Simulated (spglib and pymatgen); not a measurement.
Space group Amm2 (No. 38); a = 3.8657 Å, b = 12.7894 Å, c = 7.5738 Å, α = β = γ = 90.00°

| atom | site | symmetry | x | y | z |
|---|---|---|---|---|---|
| Y | 2a | mm2 | 0.0000 | 0.0000 | 0.4156 |
| Y | 4d | m.. | 0.0000 | 0.3084 | 0.2939 |
| Zn | 4e | m.. | 0.5000 | 0.1280 | 0.1308 |
| Au | 4e | m.. | 0.5000 | 0.1754 | 0.4864 |
| Au | 2a | mm2 | 0.0000 | 0.0000 | 0.0271 |
| Au | 2b | mm2 | 0.5000 | 0.5000 | 0.2355 |

In the conventional cell, repeated periodically, the Au atom at (0.5000, 0.5000, 0.2355) of the first cell is removed; no atom relaxes.

### Question
What space group results, and how do the sites split?

### Answer
Orthorhombic, point group mm2 (order 4, from 4), Pearson symbol oP17. Geometry alone; nothing is said of energy. Sites in one of the equivalent settings:

Space group Pmm2 (No. 25); a = 3.866 Å, b = 12.789 Å, c = 7.574 Å, α = β = γ = 90.00°

| atom | site | symmetry | x | y | z |
|---|---|---|---|---|---|
| Y | 1a | mm2 | 0.0000 | 0.0000 | 0.4156 |
| Y | 2g | m.. | 0.0000 | 0.1916 | 0.7939 |
| Zn | 2h | m.. | 0.5000 | 0.1280 | 0.1308 |
| Au | 2h | m.. | 0.5000 | 0.1754 | 0.4864 |
| Au | 1a | mm2 | 0.0000 | 0.0000 | 0.0271 |
| Au | 1c | mm2 | 0.5000 | 0.0000 | 0.7355 |
| Y | 1b | mm2 | 0.0000 | 0.5000 | 0.9156 |
| Y | 2g | m.. | 0.0000 | 0.3084 | 0.2939 |
| Zn | 2h | m.. | 0.5000 | 0.3720 | 0.6308 |
| Au | 2h | m.. | 0.5000 | 0.3246 | 0.9864 |
| Au | 1b | mm2 | 0.0000 | 0.5000 | 0.5271 |

The structure is the DFT-relaxed one (GGA, GGA+U or r2SCAN) of Materials Project entry mp-1216085. Worked out with spglib and pymatgen to 0.01 Å.
